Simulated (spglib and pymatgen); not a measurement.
This cell was written in a non-standard basis with a shifted origin.

```xyz
12
Lattice="8.1579 -6.5857 1.1218 -8.3132 4.4724 2.3502 -6.3948 -3.5897 2.2942" Properties=species:S:1:pos:R:3 pbc="T T T"
Rh    -3.4623    -5.8979     4.0871
Rh     0.4323    -7.3825     3.3577
Rh    -7.5145     3.5111     2.4849
Rh     5.0620    -6.0623     1.9858
Sc    -1.6417    -1.7578     1.9233
Sc    -5.0086    -1.7868     1.7550
Sc     2.3451    -5.0724     2.4668
Sc    -1.0219    -5.1014     2.2985
Si    -7.0872    -2.8243     3.4131
Si    -3.4030    -3.7054     3.0417
Si     4.4236    -4.0349     0.8087
Si     0.7394    -3.1538     1.1801
```

Question: Determine the space group and list the independent atoms.

Answer: Orthorhombic, point group mmm, Pearson symbol oP12; the primitive cell holds 12 atoms. Sites, in one of the equivalent choices of origin:

Space group Pnma (No. 62); a = 6.5191 Å, b = 4.0675 Å, c = 7.2206 Å, α = 90.00°, β = 90.00°, γ = 90.00°

```json
[
 {"atom": "Sc", "site": "4c", "symmetry": ".m.", "x": "0.0074", "y": "0.2500", "z": "0.3096"},
 {"atom": "Si", "site": "4c", "symmetry": ".m.", "x": "0.2121", "y": "0.7500", "z": "0.1139"},
 {"atom": "Rh", "site": "4c", "symmetry": ".m.", "x": "0.1562", "y": "0.2500", "z": "0.9368"}
]
```

Structure: Materials Project mp-20492, relaxed with DFT. (spglib and pymatgen; tolerance 0.01 Å.)
